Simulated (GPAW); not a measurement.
# Mg/Ag(100): work function by functional and basis, part 2 of 2

Aim: the work function of both faces of Mg/Ag(100), and its spread over functionals and bases.

GPAW 26.7.0; GPAW, PAW setups; slab in vacuum, relaxation (the session's first sound run).

So far, upper work function (eV): step 2 (relaxing the atoms, PBE, GPAW) 3.85; step 3 (plane waves, PBE) 3.85; step 4 (self-consistent run: xc = "LDA") 3.99; step 5 (OptPBE vdW: xc = "optPBE-vdW", GPAW, PAW setups, GPAW) 3.95; step 6 (self-consistent run: xc = "RPBE") 3.78.

**7. Self-consistent run: xc = "vdW-DF2"**

The same geometry under vdW-DF2, to see how far the functional moves the levels against the vacuum (the van der Waals functionals take revPBE setups).

The input, run.py:

```python
import json
import numpy as np
from ase import Atoms
from gpaw import GPAW, PW

slab = Atoms(
    ['Ag', 'Ag', 'Ag', 'Ag', 'Mg'],
    positions=[
        [1.44603, 1.44603, 8.00000],
        [0.00000, 0.00000, 10.04500],
        [1.44603, 1.44603, 12.16175],
        [-0.00000, -0.00000, 14.29734],
        [1.44603, 1.44603, 16.35045]],
    cell=[[2.89207, 0.0, 0.0], [0.0, 2.89207, 0.0], [0.0, 0.0, 24.33409]],
    pbc=[True, True, False])

slab.calc = GPAW(mode=PW(400), xc='vdW-DF2', kpts={'size': (11, 11, 1), 'gamma': True},
                 occupations={'name': 'fermi-dirac', 'width': 0.1}, nbands='200%',
                 convergence={'density': 1e-05}, maxiter=200,
                 poissonsolver={'dipolelayer': 'xy'},
                 symmetry={'tolerance': 1e-3}, txt='slab.txt')
result = {}
energy = slab.get_potential_energy()
fermi = slab.calc.get_fermi_level()
v = slab.calc.get_electrostatic_potential().mean((0, 1)) - fermi
n = slab.calc.get_pseudo_density().mean((0, 1))
L = slab.cell[2, 2]
z = np.arange(len(v)) * L / len(v)
low, high = slab.positions[:, 2].min(), slab.positions[:, 2].max()
below, above = np.interp([low - 5.8, high + 5.8], z, v)
slopes = [np.interp(x, z, np.gradient(v, z)) for x in (low - 5.8, high + 5.8)]
eps = np.array([[slab.calc.get_eigenvalues(k, s) for k in range(len(slab.calc.get_ibz_k_points()))]
                for s in range(slab.calc.get_number_of_spins())]) - fermi
top, bottom = eps[eps < 0].max(), eps[eps > 0].min()
dipole = slab.get_dipole_moment()[2]
print(f'energy {energy:.4f} eV, Fermi level {fermi:.4f} eV, dipole {dipole:.5f} e A')
print(f'potential 5.8 A off the faces, from the Fermi level: lower {below:.4f} eV, upper {above:.4f} eV')
print(f'slope of the potential there: lower {slopes[0]:.5f}, upper {slopes[1]:.5f} eV/A')
print(f'nearest levels on the mesh: {top:.4f} and {bottom:.4f} eV')
print('magnetic moment', round(slab.get_magnetic_moment(), 3))
result.update(energy=energy, fermi=fermi, dipole=dipole, below=below, above=above, slopes=slopes, edges=[top, bottom],
              z=z.tolist(), v=v.tolist(), n=n.tolist(), positions=slab.positions.tolist(),
              forces=slab.get_forces(apply_constraint=False).tolist(), moments=slab.get_magnetic_moments().tolist())
json.dump(result, open('result.json', 'w'))
```

Command:

```sh
$ OMP_NUM_THREADS=1 OPENBLAS_NUM_THREADS=1 python run.py
```

What it wrote:

```text
energy -402.1188 eV, Fermi level 0.9191 eV, dipole 0.03299 e A
potential 5.8 A off the faces, from the Fermi level: lower 4.6832 eV, upper 3.9719 eV
slope of the potential there: lower -0.00040, upper 0.00058 eV/A
nearest levels on the mesh: -0.0991 and 0.0482 eV
magnetic moment 0.0
```

Wall time 3 min (1 thread of Arm Neoverse V1, shared host); peak memory 0.41 GiB.

This step gave:

| Quantity | Value |
| --- | --- |
| dipole along the normal | 0.03299 e·Å |
| levels nearest the Fermi level on the mesh | -0.09907, 0.04823 eV from the Fermi level |
| upper work function | 3.972 eV |
| lower work function | 4.683 eV |

The electrostatic potential energy of an electron (without an applied field's), less the Fermi level, planar mean by z:

z (Å), electrostatic potential energy of an electron (without an applied field's), less the Fermi level, planar mean (eV) and a bar from the least value:
```
      0.0        4.3 ##############################
      0.5        4.7 ##############################
      1.0        4.7 ##############################
      1.5        4.7 ##############################
      2.0        4.7 ##############################
      2.5        4.7 ##############################
      3.0        4.7 ##############################
      3.5        4.7 ##############################
      4.0        4.7 ##############################
      4.5        4.7 ##############################
      5.0        4.7 ##############################
      5.5        4.6 ##############################
      6.0        4.4 ##############################
      6.5        3.7 #############################
      7.0        1.3 #########################
      7.5       -7.2 ##############
      8.0      -17.4 
      8.5       -7.7 #############
      9.0       -1.2 ######################
      9.5       -6.8 ##############
     10.0      -17.5 
     10.5       -9.0 ############
     11.0       -0.9 ######################
     11.5       -4.2 ##################
     12.0      -16.1 ##
     12.5      -12.1 #######
     13.0       -1.7 #####################
     13.5       -2.2 #####################
     14.0      -13.4 ######
     14.5      -15.7 ##
     15.0       -4.0 ##################
     15.5       -1.9 #####################
     16.0       -7.3 ##############
     16.5       -9.9 ##########
     17.0       -3.0 ####################
     17.5        1.1 #########################
     18.0        2.8 ###########################
     18.5        3.5 ############################
     19.0        3.8 #############################
     19.5        3.9 #############################
     20.0        4.0 #############################
     20.5        4.0 #############################
     21.0        4.0 #############################
     21.5        4.0 #############################
     22.0        4.0 #############################
     22.5        4.0 #############################
     23.0        4.0 #############################
     23.5        4.0 #############################
     24.0        4.0 #############################
```

The upper face's work function is 3.972 eV, against 3.852 eV in the first plane-wave PBE run at this geometry.

**8. Self-consistent run: xc = "revPBE"**

The same geometry under revPBE, to see how far the functional moves the levels against the vacuum.

run.py, as its differences from that of step 7:

```diff
@@ -16,3 +16,3 @@
 
-slab.calc = GPAW(mode=PW(400), xc='vdW-DF2', kpts={'size': (11, 11, 1), 'gamma': True},
+slab.calc = GPAW(mode=PW(400), xc='revPBE', kpts={'size': (11, 11, 1), 'gamma': True},
                  occupations={'name': 'fermi-dirac', 'width': 0.1}, nbands='200%',
```

What it wrote:

```text
energy -10.3622 eV, Fermi level 1.0963 eV, dipole 0.01457 e A
potential 5.8 A off the faces, from the Fermi level: lower 4.0989 eV, upper 3.7860 eV
slope of the potential there: lower -0.00018, upper 0.00034 eV/A
nearest levels on the mesh: -0.1054 and 0.0332 eV
magnetic moment 0.0
```

Elapsed: 2.6 min, on 1 thread; peak memory 0.28 GiB.

Numbers from this step:

```yaml
dipole_along_the_normal: 0.01457 e·Å
levels_nearest_the_fermi_level_on_the_mesh: -0.1054, 0.03321 eV from the Fermi level
upper_work_function: 3.786 eV
lower_work_function: 4.099 eV
```

The electrostatic potential energy of an electron (without an applied field's), less the Fermi level, planar mean oscillates, so the rows of the table below give means over windows of 2.13 Å about each position, cut where the curve ends. Its maxima inside the range that stand out by 2 % of the span (Å: eV): 9.0: -0.896, 11.2: -0.464, 13.2: -0.448, 15.3: -1.41. Its minima: 8.0: -17.4, 10.0: -17.6, 12.2: -17.6, 14.3: -17.9, 16.3: -10.9.

The electrostatic potential energy of an electron (without an applied field's), less the Fermi level, planar mean by z; means over each step:

```csv
z (Å),"electrostatic potential energy of an electron (without an applied field's), less the Fermi level, planar mean (eV)"
1.06,4.09
3.19,4.10
5.32,3.98
7.46,-6.22
9.58,-8.24
11.71,-7.91
13.84,-8.07
15.97,-5.59
18.11,2.17
20.23,3.77
22.36,3.79
```

The upper face's work function is 3.786 eV, against 3.852 eV in the first plane-wave PBE run at this geometry.

**9. Real-space grid: mode = "fd"**

A real-space grid is a second complete basis, so it checks the plane-wave result.

run.py, as its differences from that of step 8:

```diff
@@ -3,3 +3,3 @@
 from ase import Atoms
-from gpaw import GPAW, PW
+from gpaw import GPAW
 
@@ -16,3 +16,3 @@
 
-slab.calc = GPAW(mode=PW(400), xc='revPBE', kpts={'size': (11, 11, 1), 'gamma': True},
+slab.calc = GPAW(mode='fd', h=0.18, xc='PBE', kpts={'size': (11, 11, 1), 'gamma': True},
                  occupations={'name': 'fermi-dirac', 'width': 0.1}, nbands='200%',
```

What it wrote:

```text
energy -12.4834 eV, Fermi level -4.0622 eV, dipole 0.01950 e A
potential 5.8 A off the faces, from the Fermi level: lower 4.2732 eV, upper 3.8512 eV
slope of the potential there: lower -0.00005, upper 0.00023 eV/A
nearest levels on the mesh: -0.1082 and 0.0285 eV
magnetic moment 0.0
```

Wall time 15 min (1 thread); peak memory 1.4 GiB.

This step gave:

```
dipole along the normal                    : 0.01950 e·Å
levels nearest the Fermi level on the mesh : -0.1082, 0.02852 eV from the Fermi level
upper work function                        : 3.851 eV
lower work function                        : 4.273 eV
```

The upper face's work function is 3.851 eV, against 3.852 eV in the first plane-wave PBE run at this geometry.

**10. Atomic orbitals: mode = "lcao"**

Atom-centred orbitals end a few angstrom from the surface, which tests how much the density's tail matters.

run.py, as its differences from that of step 9:

```diff
@@ -16,4 +16,4 @@
 
-slab.calc = GPAW(mode='fd', h=0.18, xc='PBE', kpts={'size': (11, 11, 1), 'gamma': True},
-                 occupations={'name': 'fermi-dirac', 'width': 0.1}, nbands='200%',
+slab.calc = GPAW(mode='lcao', basis='dzp', h=0.18, xc='PBE', kpts={'size': (11, 11, 1), 'gamma': True},
+                 occupations={'name': 'fermi-dirac', 'width': 0.1}, nbands='120%',
                  convergence={'density': 1e-05}, maxiter=200,
```

What it wrote:

```text
energy -10.8055 eV, Fermi level -4.0425 eV, dipole 0.01840 e A
potential 5.8 A off the faces, from the Fermi level: lower 4.2416 eV, upper 3.8435 eV
slope of the potential there: lower -0.00003, upper 0.00000 eV/A
nearest levels on the mesh: -0.1091 and 0.0346 eV
magnetic moment 0.0
```

Elapsed: 17 min, on 1 thread; peak memory 0.42 GiB.

Numbers from this step:

* dipole along the normal: 0.01840 e·Å
* levels nearest the Fermi level on the mesh: -0.1091, 0.03456 eV from the Fermi level
* upper work function: 3.843 eV
* lower work function: 4.242 eV

The upper face's work function is 3.843 eV, against 3.852 eV in the first plane-wave PBE run at this geometry.

**11. Cost and result by level**

Times are for 1 thread of Arm Neoverse V1, shared host. The runs compared:

```csv
no.,run,upper work function (eV),lower work function (eV),time,memory (GiB)
1,pw,3.852,4.276,2.5 min,0.28
2,LDA,3.989,4.696,2.5 min,0.28
3,optPBE vdW,3.955,4.460,2.9 min,0.41
4,RPBE,3.783,4.075,2.7 min,0.28
5,vdW DF2,3.972,4.683,3 min,0.41
6,revPBE,3.786,4.099,2.6 min,0.28
7,fd,3.851,4.273,15 min,1.4
8,lcao,3.843,4.242,17 min,0.42
```

**12. Side by side**

Results and costs are gathered.

This step: comparison of work functions, dipole and cost (GPAW 26.7.0).

Ladder, by row:

```csv
step,code,"work function, upper (eV)","work function, lower (eV)",dipole (e Å),wall time (s),peak memory (GiB),threads
pw,GPAW,3.852,4.276,0.0197,149.8,0.28,1
LDA,GPAW,3.989,4.696,0.0328,151.7,0.28,1
optPBE-vdW,GPAW,3.955,4.46,0.02344,173.9,0.41,1
RPBE,GPAW,3.783,4.075,0.01357,160.3,0.28,1
vdW-DF2,GPAW,3.972,4.683,0.03299,178.8,0.41,1
revPBE,GPAW,3.786,4.099,0.01457,158.4,0.28,1
fd,GPAW,3.851,4.273,0.0195,927.7,1.39,1
lcao,GPAW,3.843,4.242,0.0184,1021,0.42,1
```

**13. A changed run**

One more run, with changed settings.

This step: GPAW, PAW setups; slab in vacuum (GPAW 26.7.0).

run.py, as its differences from that of step 10:

```diff
@@ -3,3 +3,3 @@
 from ase import Atoms
-from gpaw import GPAW
+from gpaw import GPAW, PW
 
@@ -16,5 +16,5 @@
 
-slab.calc = GPAW(mode='lcao', basis='dzp', h=0.18, xc='PBE', kpts={'size': (11, 11, 1), 'gamma': True},
-                 occupations={'name': 'fermi-dirac', 'width': 0.1}, nbands='120%',
-                 convergence={'density': 1e-05}, maxiter=200,
+slab.calc = GPAW(mode=PW(400), xc='PBE', kpts={'size': (1, 1, 1), 'gamma': True},
+                 occupations={'name': 'fermi-dirac', 'width': 0.1}, nbands='200%',
+                 convergence={'density': 1e-05}, maxiter=50,
                  poissonsolver={'dipolelayer': 'xy'},
```

What it wrote:

```text
energy -28.0978 eV, Fermi level -1.1987 eV, dipole 0.02139 e A
potential 5.8 A off the faces, from the Fermi level: lower 6.1548 eV, upper 5.6942 eV
slope of the potential there: lower -0.00025, upper 0.00018 eV/A
nearest levels on the mesh: -0.1475 and 0.0249 eV
magnetic moment 0.0
```

Wall time 13 s (1 thread); peak memory 0.17 GiB.

The run finished. A setting was moved off its sound value on purpose, so it serves as a test and not as the result.

The fault put into the input: one k-point (kpts = [1, 1]).

Side by side:

```csv
quantity,this run,sound run,difference
dipole along the normal (e·Å),0.021387,0.019701,0.00169
upper work function (eV),5.6942,3.8517,1.84
lower work function (eV),6.1548,4.2757,1.88
```

The two runs differ clearly in the upper work function: 5.69 eV against 3.85 eV.

**14. Summary of results**

| Quantity | Value |
| --- | --- |
| work function, upper and lower face | 3.852 and 4.276 eV |
| dipole along the normal | 0.0197 e Å |

With plane waves and PBE the work function is 3.85 eV on the upper face and 4.28 eV on the lower. The two faces differ by 0.42 eV, the step that the slab's dipole makes (e p/(ε0 A) gives 0.43 eV), so the dipole layer is needed. Over the sound runs of the table the upper face's work function spans 3.783 (RPBE) to 3.989 eV (LDA). The cell of 8.36 Å² holds one Mg, started on one chosen site; other sites and coverages weren't tried. The in-plane lattice was kept as typed, which isn't the functional's own and leaves some strain; spin-orbit coupling and temperature are left out.

[Logs are printed without paths, hosts, clocks, repeated set-up lines and the standing remarks that a program may print on its own settings, such as how far it seeks lower states.]

[Hosts, paths, dates, database ids (printed as entryN), source tags and the programs' standing remarks are cut or masked in the printed files.]
